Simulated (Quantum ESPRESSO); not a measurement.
**Worked example: self-consistent single point of La3YSb3 (P1, 14 atoms in the cell) in Quantum ESPRESSO**

Level of theory: PBEsol, GBRV 1.5 ultrasoft (PBESOL) pseudopotentials (plane waves; Quantum ESPRESSO).

Input as run:

```fortran
&control
    calculation = 'scf'
    prefix = 'run'
    outdir = './work'
    pseudo_dir = './'
    tprnfor = .true.
    tstress = .true.
/
&system
    ibrav = 0
    nat = 14
    ntyp = 3
    ecutwfc = 40
    ecutrho = 320
    occupations = 'smearing'
    smearing = 'gauss'
    degauss = 0.0147
/
&electrons
    conv_thr = 1.0d-10
/
ATOMIC_SPECIES
La   138.9055  la_pbesol_v1.uspp.F.UPF
Y     88.9058  y_pbesol_v1.4.uspp.F.UPF
Sb   121.7600  sb_pbesol_v1.4.uspp.F.UPF
ATOMIC_POSITIONS angstrom
La    1.6555617890    4.1210656366    6.0763331963
La    5.0674755427    4.1386797554    0.7321827765
La    7.5016815017   -1.7132285544    1.6976798002
La   -0.6907723869   -1.7071444622    5.1019957233
La    8.4791990872    1.7202386954    2.7028531966
La   -1.6776110546    1.6780147114    4.1506625034
Y     2.6212212672    0.6658242459    5.1251771944
Y     4.1708534835    0.6544477611    1.6920769866
Sb    3.3854720384    3.5115624275    3.4289969306
Sb    6.7192080924    1.2026446243   -0.0078521184
Sb    0.9541057901    0.0198356761    2.5482577995
Sb    5.7911411223   -0.0047837855    4.2071745812
Sb    4.2100363923   -2.3449473369    0.8505916314
Sb    2.5426133212   -2.3457582293    5.9983504823
K_POINTS automatic
3 3 3  0 0 0
CELL_PARAMETERS angstrom
   6.7505350000    -4.7981800000     0.0000000000
   6.7505350000     4.7981800000     0.0000000000
  -6.7349740000     0.0000000000     6.8160750000
```

Output, abridged:

```
     G-vector sticks info
     --------------------
     sticks:   dense  smooth     PW     G-vecs:    dense   smooth      PW
     Sum        5899    2955    821               288045   101929   14991

     bravais-lattice index     =            0
     lattice parameter (alat)  =      15.6508  a.u.
     unit-cell volume          =    2979.7216 (a.u.)^3
     number of atoms/cell      =           14
     number of atomic types    =            3
     number of electrons       =       178.00
     number of Kohn-Sham states=          107
     kinetic-energy cutoff     =      40.0000  Ry
     charge density cutoff     =     320.0000  Ry
     scf convergence threshold =      1.0E-10
     mixing beta               =       0.7000
     number of iterations used =            8  plain     mixing
     Exchange-correlation= SLA  PW   PSX  PSC
                           (   1   4  10   8   0   0   0)

     crystal axes: (cart. coord. in units of alat)
               a(1) = (   0.815081  -0.579347   0.000000 )
               a(2) = (   0.815081   0.579347   0.000000 )
               a(3) = (  -0.813202   0.000000   0.822994 )

     reciprocal axes: (cart. coord. in units 2 pi/alat)
               b(1) = (  0.613436 -0.863040  0.606137 )
               b(2) = (  0.613436  0.863040  0.606137 )
               b(3) = ( -0.000000  0.000000  1.215075 )

     ./la_pbesol_v1.uspp.F.UPF
     Pseudo is Ultrasoft + core correction, Zval = 11.0
     Using radial grid of  995 points,  8 beta functions with:
     Q(r) pseudized with  8 coefficients,  rinner =    1.700   1.700   1.700
                                                       1.700   1.700   1.700
                                                       1.700

     ./y_pbesol_v1.4.uspp.F.UPF
     Pseudo is Ultrasoft + core correction, Zval = 11.0
     Using radial grid of  885 points,  6 beta functions with:
   [... lines left out ...]
        k(    3) = (   0.2044787   0.2876801   0.2020457), wk =   0.1481481
        k(    4) = (   0.2044787   0.2876801   0.6070708), wk =   0.1481481
        k(    5) = (   0.2044787   0.2876801  -0.2029794), wk =   0.1481481
        k(    6) = (   0.4089574   0.0000000   0.4040914), wk =   0.1481481
        k(    7) = (   0.4089574   0.0000000   0.8091165), wk =   0.1481481
        k(    8) = (   0.4089574   0.0000000  -0.0009336), wk =   0.1481481
        k(    9) = (  -0.0000000  -0.5753601  -0.0000000), wk =   0.1481481
        k(   10) = (  -0.0000000  -0.5753601   0.4050251), wk =   0.1481481
        k(   11) = (  -0.2044787   0.2876801  -0.2020457), wk =   0.1481481
        k(   12) = (  -0.2044787   0.2876801  -0.6070708), wk =   0.1481481
        k(   13) = (  -0.2044787   0.2876801   0.2029794), wk =   0.1481481
        k(   14) = (   0.0000000  -0.5753601  -0.4050251), wk =   0.1481481

     Dense  grid:   288045 G-vectors     FFT dimensions: (  90,  90, 108)

     Smooth grid:   101929 G-vectors     FFT dimensions: (  64,  64,  75)

     Initial potential from superposition of free atoms

     starting charge     171.8153, renormalised to     178.0000

     negative rho (up, down):  4.744E-01 0.000E+00
     Self-consistent Calculation

     iteration #  1     ecut=    40.00 Ry     beta= 0.70
     Davidson diagonalization with overlap
     ethr =  1.00E-02,  avg # of iterations =  2.0

     negative rho (up, down):  3.604E-01 0.000E+00

     total energy              =   -1906.04028430 Ry
     estimated scf accuracy    <       2.84541064 Ry

     iteration #  2     ecut=    40.00 Ry     beta= 0.70
     Davidson diagonalization with overlap
     ethr =  1.60E-03,  avg # of iterations =  7.0

     negative rho (up, down):  3.724E-01 0.000E+00

     total energy              =   -1904.84253815 Ry
     estimated scf accuracy    <      10.72933302 Ry

     iteration #  3     ecut=    40.00 Ry     beta= 0.70
     Davidson diagonalization with overlap
     ethr =  1.60E-03,  avg # of iterations =  8.2

     negative rho (up, down):  3.486E-01 0.000E+00

     total energy              =   -1907.06174685 Ry
     estimated scf accuracy    <       1.78164473 Ry

   [... 17 blocks of this kind left out ...]

     iteration # 21     ecut=    40.00 Ry     beta= 0.70
     Davidson diagonalization with overlap
     ethr =  1.01E-13,  avg # of iterations =  7.1

     negative rho (up, down):  3.306E-01 0.000E+00

     total energy              =   -1907.20818456 Ry
     estimated scf accuracy    <          3.2E-10 Ry

     iteration # 22     ecut=    40.00 Ry     beta= 0.70
     Davidson diagonalization with overlap
     ethr =  1.01E-13,  avg # of iterations =  5.6

     negative rho (up, down):  3.306E-01 0.000E+00
     End of self-consistent calculation

          k = 0.0000 0.0000 0.0000 ( 12703 PWs)   bands (ev):

   -31.8680 -31.8217 -21.7631 -21.7090 -21.6912 -21.6642 -21.6605 -21.6349
   -17.0841 -17.0786 -17.0768 -17.0746 -17.0737 -17.0728 -17.0711 -17.0700
   -17.0694 -17.0690 -17.0677 -17.0671 -17.0652 -17.0632 -17.0623 -17.0616
   -17.0598 -17.0594 -17.0584 -17.0576 -17.0566 -17.0556 -17.0542 -17.0525
   -17.0497 -17.0385 -17.0339 -17.0336 -17.0334 -17.0325 -11.9088 -11.8855
   -11.8681 -11.8427 -11.8313 -11.8030  -5.8124  -5.7738  -5.7048  -5.6834
    -5.6404  -5.5548  -5.5108  -5.4381  -5.3986  -5.3556  -5.3204  -5.3191
    -5.2316  -5.2140  -5.1414  -5.1049  -5.1036  -5.0920   1.5335   2.4389
     2.4535   2.5139   2.6470   2.6624   7.4161   7.5485   7.7198   8.4197
     8.4257   8.5137   8.5249   8.8253   8.8497   8.8933   9.0938   9.1334
     9.1636   9.4333   9.4940  10.4841  10.5334  10.5450  10.7715  10.7763
    11.1375  11.1509  11.2065  11.5431  11.9553  11.9610  12.3336  12.3841
    12.3988  12.6138  12.6386  12.6656  12.7755  12.7950  12.8374  12.8842
    12.9529  12.9709  13.0001

          k = 0.0000 0.0000 0.4050 ( 12745 PWs)   bands (ev):

   -31.8680 -31.8217 -21.7563 -21.7111 -21.6903 -21.6748 -21.6642 -21.6264
   -17.0840 -17.0786 -17.0766 -17.0744 -17.0740 -17.0730 -17.0709 -17.0699
   -17.0694 -17.0691 -17.0678 -17.0669 -17.0653 -17.0631 -17.0623 -17.0617
   -17.0597 -17.0593 -17.0584 -17.0576 -17.0567 -17.0555 -17.0543 -17.0525
   -17.0497 -17.0385 -17.0339 -17.0337 -17.0332 -17.0327 -11.9099 -11.8854
   -11.8684 -11.8422 -11.8312 -11.8022  -5.7747  -5.7506  -5.7119  -5.6431
    -5.6246  -5.5612  -5.4859  -5.4514  -5.4141  -5.3780  -5.3314  -5.2910
    -5.2801  -5.2235  -5.1627  -5.1224  -5.1151  -5.1038   1.8576   2.3735
     2.3983   2.4631   2.5346   2.6122   7.3298   7.7633   7.9192   8.1622
     8.5240   8.5551   8.6780   8.7827   8.8594   8.9383   9.1135   9.1539
     9.3447   9.4210   9.5371   9.7690   9.8713   9.9122  11.0038  11.2024
    11.2887  11.4494  11.6309  11.7283  11.9256  11.9852  12.0379  12.1711
    12.2589  12.5885  12.6423  12.7039  12.7538  12.8125  12.8410  12.8991
   [... lines left out ...]
     the Fermi energy is    11.3113 ev
!    total energy              =   -1907.20818456 Ry
   [... lines left out ...]
     atom    3 type  1   force =    -0.00428327    0.00156665    0.00382674
     atom    4 type  1   force =    -0.00306988   -0.00493345    0.00261326
     atom    5 type  1   force =    -0.00790395   -0.00506907   -0.00335594
     atom    6 type  1   force =    -0.00229892    0.00166029   -0.00446970
     atom    7 type  2   force =    -0.00150873   -0.00024857   -0.00386187
     atom    8 type  2   force =    -0.00743462    0.00115268    0.00016064
     atom    9 type  3   force =     0.00011371   -0.00192319   -0.00282119
     atom   10 type  3   force =     0.01072992    0.00039677    0.00584748
     atom   11 type  3   force =     0.00155573    0.00082584    0.00599894
     atom   12 type  3   force =     0.00374300    0.00438934    0.00572880
     atom   13 type  3   force =    -0.00135602   -0.00018236   -0.00426927
     atom   14 type  3   force =     0.00917395   -0.00238504   -0.00716042

     Total force =     0.027571     Total SCF correction =     0.000023

     negative rho (up, down):  3.306E-01 0.000E+00
          total   stress  (Ry/bohr**3)                   (kbar)     P=      -24.84
  -0.00016710  -0.00000611   0.00000160          -24.58       -0.90        0.24
  -0.00000611  -0.00016650  -0.00000392           -0.90      -24.49       -0.58
   0.00000160  -0.00000392  -0.00017299            0.24       -0.58      -25.45

   JOB DONE.
```

The run converged in 22 iterations.

The starting cell comes from a database of computed structures (which also holds hypothetical and non-ambient phases and stackings), without a prior relaxation at this level. Its atoms were displaced at random from the sites of space group no. 5.

Cost on one core of a shared machine: roughly 30 min.
